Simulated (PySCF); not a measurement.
Input for PySCF: R-MP2/6-31G* on C3H8 (SMILES CCC) with ghost functions, monomers drawn apart or pushed together.

```python
from pyscf import gto, scf, dft, mp
from pyscf.data.elements import chemcore

mol = gto.M(
    atom='''
    C     0.38180604    1.30253408    6.09547291
    C     0.65191428   -0.19962918    6.11730144
    C    -0.62827299   -1.02808532    6.18595399
    H     1.30855456    1.87658174    6.03629942
    H    -0.23743096    1.57668995    5.23812473
    H    -0.14864868    1.61723019    6.99758744
    H     1.29062530   -0.44327339    6.97143991
    H     1.22166827   -0.48113479    5.22670164
    H    -0.41427261   -2.09863375    6.19083999
    H    -1.19510701   -0.79694518    7.09121589
    H    -1.27587584   -0.81978422    5.33103675
    ghost-P   -0.34391695   -0.01234497   -0.17922877
    ghost-H    0.09115328   -1.31062611    0.18881513
    ghost-H   -0.02942802   -0.19998314   -1.55006455
    ghost-H    0.90720725    0.58561092    0.11644381
    ''',
    basis='6-31g*',
    cart=True,
    charge=0, spin=0, verbose=3, max_memory=1800)
mf = scf.RHF(mol)
mf.conv_tol = 1e-8
mf.max_cycle = 100
mf.kernel()
if not mf.converged:
    mf = mf.newton().run(mf.mo_coeff, mf.mo_occ)
pt = mp.MP2(mf, frozen=chemcore(mol)).run()
```

It printed:

```
converged SCF energy = -118.263430039742
E(RMP2) = -118.660309303845  E_corr = -0.396879264102727
E(SCS-RMP2) = -118.662542347181  E_corr = -0.399112307438409
```

The calculation finished and met its thresholds.

Cost: around 1.8 core-seconds (rough).
